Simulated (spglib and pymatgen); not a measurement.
## KH4O2F in Pmc2₁

```cif
data_H8F2K2O4
_chemical_formula_sum 'K2 H8 O4 F2'
_space_group_name_H-M_alt 'Pmc21'
_space_group_IT_number 26
_space_group_name_Hall 'P 2c -2'
_cell_length_a 4.12652
_cell_length_b 5.19358
_cell_length_c 8.85597
_cell_angle_alpha 90.000
_cell_angle_beta 90.000
_cell_angle_gamma 90.000
loop_
_atom_site_label
_atom_site_type_symbol
_atom_site_symmetry_multiplicity
_atom_site_Wyckoff_symbol
_atom_site_fract_x
_atom_site_fract_y
_atom_site_fract_z
_atom_site_occupancy
K1 K 2 b 0.50000 0.60828 0.49996 1
H1 H 4 c 0.31014 0.09918 0.68007 1
H2 H 2 a 0.00000 0.22593 0.29185 1
H3 H 2 a 0.00000 0.13926 0.46273 1
O1 O 2 b 0.50000 0.20286 0.71148 1
O2 O 2 a 0.00000 0.29210 0.39630 1
F1 F 2 a 0.00000 0.09242 0.11095 1
```

### Question
Decompose the zone-centre vibrations into irreducible representations and say which are IR or Raman active.

### Answer
Point group mm2, 16 atoms in the primitive cell, 48 modes. Γ = 15A1 + 9A2 + 9B1 + 15B2. Acoustic: A1 + B1 + B2. IR active: 14A1 + 8B1 + 14B2. Raman active: 14A1 + 9A2 + 8B1 + 14B2. Silent: none. (Labels as in phonopy's character tables, standard setting.)

### Question
Can this crystal be polar, piezoelectric or chiral, and how many independent tensor components has it?

### Answer
* **Point group**: mm2
* **Centre of inversion**: no
* **Chiral (Sohncke) group**: no
* **Spontaneous polarisation**: allowed, components z
* **Dielectric tensor**: 3 independent; non-zero ε11, ε22, ε33
* **Piezoelectric tensor**: 5 independent; non-zero d15, d24, d31, d32, d33
* **Elastic tensor**: 9 independent; non-zero C11, C12, C13, C22, C23, C33, C44, C55, C66

(Cartesian frame: a along x, b in the xy plane; Voigt indices.)

Structure: Materials Project mp-983327, relaxed with DFT. Worked out with spglib and pymatgen to 0.01 Å.
